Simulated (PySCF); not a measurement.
CH4O2Si, SMILES O=C(O)[SiH3].

Geometry optimised at PBE-D3(BJ)/def2-SVP. The values are those of a single conformer.

These are PBE-D3(BJ)/def2-SVP run with PySCF values and carry that method's errors.

Frequencies are harmonic and unscaled.

```json
[
 {"mode": "1", "ν (cm⁻¹)": "44", "IR (km/mol)": "0.4", "moving atoms (share of kinetic energy)": "H 88 %, O 12 %"},
 {"mode": "2", "ν (cm⁻¹)": "219", "IR (km/mol)": "2.2", "moving atoms (share of kinetic energy)": "O 60 %, H 18 %, C 13 %, Si 9 %"},
 {"mode": "3", "ν (cm⁻¹)": "385", "IR (km/mol)": "0.2", "moving atoms (share of kinetic energy)": "H 58 %, C 34 %, O 8 %"},
 {"mode": "4", "ν (cm⁻¹)": "417", "IR (km/mol)": "27.0", "moving atoms (share of kinetic energy)": "Si 46 %, O 44 %, H 8 %"},
 {"mode": "5", "ν (cm⁻¹)": "597", "IR (km/mol)": "50.8", "moving atoms (share of kinetic energy)": "H 78 %, Si 13 %"},
 {"mode": "6", "ν (cm⁻¹)": "650", "IR (km/mol)": "120.5", "moving atoms (share of kinetic energy)": "H 81 %, C 10 %"},
 {"mode": "7", "ν (cm⁻¹)": "677", "IR (km/mol)": "37.3", "moving atoms (share of kinetic energy)": "O 48 %, H 26 %, C 20 %"},
 {"mode": "8", "ν (cm⁻¹)": "732", "IR (km/mol)": "26.4", "moving atoms (share of kinetic energy)": "H 46 %, C 36 %, O 16 %"},
 {"mode": "9", "ν (cm⁻¹)": "864", "IR (km/mol)": "172.2", "moving atoms (share of kinetic energy)": "H 89 %, Si 9 %"},
 {"mode": "10", "ν (cm⁻¹)": "902", "IR (km/mol)": "38.8", "moving atoms (share of kinetic energy)": "H 96 %"},
 {"mode": "11", "ν (cm⁻¹)": "908", "IR (km/mol)": "36.5", "moving atoms (share of kinetic energy)": "H 97 %"},
 {"mode": "12", "ν (cm⁻¹)": "1116", "IR (km/mol)": "191.0", "moving atoms (share of kinetic energy)": "O 47 %, H 28 %, C 24 %"},
 {"mode": "13", "ν (cm⁻¹)": "1279", "IR (km/mol)": "17.7", "moving atoms (share of kinetic energy)": "C 45 %, H 42 %, O 13 %"},
 {"mode": "14", "ν (cm⁻¹)": "1761", "IR (km/mol)": "212.2", "moving atoms (share of kinetic energy)": "C 60 %, O 38 %"},
 {"mode": "15", "ν (cm⁻¹)": "2178", "IR (km/mol)": "38.4", "moving atoms (share of kinetic energy)": "H 99 %"},
 {"mode": "16", "ν (cm⁻¹)": "2196", "IR (km/mol)": "83.5", "moving atoms (share of kinetic energy)": "H 96 %"},
 {"mode": "17", "ν (cm⁻¹)": "2197", "IR (km/mol)": "76.2", "moving atoms (share of kinetic energy)": "H 96 %"},
 {"mode": "18", "ν (cm⁻¹)": "3537", "IR (km/mol)": "21.4", "moving atoms (share of kinetic energy)": "H 94 %"}
]
```
